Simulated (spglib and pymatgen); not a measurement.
Film: HfCo3B2, P6/mmm (No. 191), a = b = 4.7653 Å, c = 3.0090 Å, α = β = 90.00°, γ = 120.00°.

Substrate: InP, F-43m (No. 216), a = b = c = 5.9039 Å, α = β = γ = 90.00°; face (001).

Question: Find a small coincidence cell for low-index faces of HfCo3B2 on InP (001), and its misfit.

Answer: One answer among several that fit: lattice matching after Zur and McGill, cells up to 250 Å², about 3 % in length and 1 % in angle, strain as put on the film; geometry alone, chemistry at the interface ignored.

| film face | film meshes | substrate meshes | area (Å²) | side 1 (Å) | side 2 (Å) | angle (°) | strain 1 (%) | strain 2 (%) |
|---|---|---|---|---|---|---|---|---|
| (001) | 7 | 8 | 139.4 | 8.35 | 17.21 | 76.0 | +1.2 | +0.2 |
| (100) | 6 | 5 | 87.1 | 5.90 | 15.05 | 78.7 | -1.9 | +3.0 |
| (110) | 7 | 10 | 174.3 | 8.35 | 20.87 | 90.0 | +1.2 | -0.9 |
| (101) | none | – | – | – | – | – | – | – |

InP: Structure: Materials Project mp-20351, relaxed with DFT.

The structure is the DFT-relaxed one (GGA, GGA+U or r2SCAN) of Materials Project entry mp-7804. Analysis: spglib and pymatgen, 0.01 Å.
